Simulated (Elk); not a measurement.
Band structure of Pm (P-1, 2 atoms in the cell).

```yaml
crystal:
  lattice:
    - [3.62900, 0.00000, 0.00000]
    - [-1.81450, 3.14281, 0.00000]
    - [0.00000, 0.00000, 5.89202]
  atoms:
    - { symbol: Pm, position: [0.32408, 0.66348, 0.24037], spin: 4.0 }
    - { symbol: Pm, position: [0.67592, 0.33652, 0.75963], spin: 4.0 }
```
(The spins are starting values, not results.)

Computed with PBE, all-electron FP-LAPW, Elk's shipped species files, default APW+lo basis (Elk).

Settings: xctype = 20; spinpol = true; rgkmax = 7; stype = 0; swidth = 0.00183747 Ha; ngridk = 7 7 4; reducebf = 0.5; bfcmt = [[0.0, 0.0, -2.0], [0.0, 0.0, -2.0]].

The starting cell was generated: these elements placed on a structure prototype, without a prior relaxation; it need not be a known phase or ordering of this composition. Its atoms were displaced at random from the sites of space group no. 194. Spin-orbit coupling is off. The magnetic order is the one reached from the typed start; others were not searched systematically. With U or open f shells several self-consistent states can exist. The f electrons are in the valence without U or exact exchange, which can misplace them near the Fermi level. Spin-orbit terms, which matter for f shells, are left out. Values depend on the basis (sphere radii, cutoffs, local orbitals), which need not be converged.

Levels in eV from the Fermi level, bands 18 to 22 of the first spin channel:
```json
[
 {"point": "Γ", "18": "-0.33", "19": "-0.30", "20": "-0.29", "21": "-0.26", "22": "0.37"},
 {"point": "M", "18": "-0.33", "19": "-0.28", "20": "-0.22", "21": "-0.03", "22": "0.42"},
 {"point": "K", "18": "-0.34", "19": "-0.26", "20": "-0.19", "21": "-0.14", "22": "0.34"},
 {"point": "A", "18": "-0.27", "19": "-0.25", "20": "-0.20", "21": "-0.19", "22": "0.33"},
 {"point": "L", "18": "-0.43", "19": "-0.20", "20": "-0.19", "21": "-0.09", "22": "0.37"},
 {"point": "H", "18": "-0.41", "19": "0.03", "20": "0.05", "21": "0.08", "22": "0.23"}
]
```

Bands cross the Fermi level along this path, so the cell is metallic at this level.

The net moment of the cell came out as 11.78 μB.
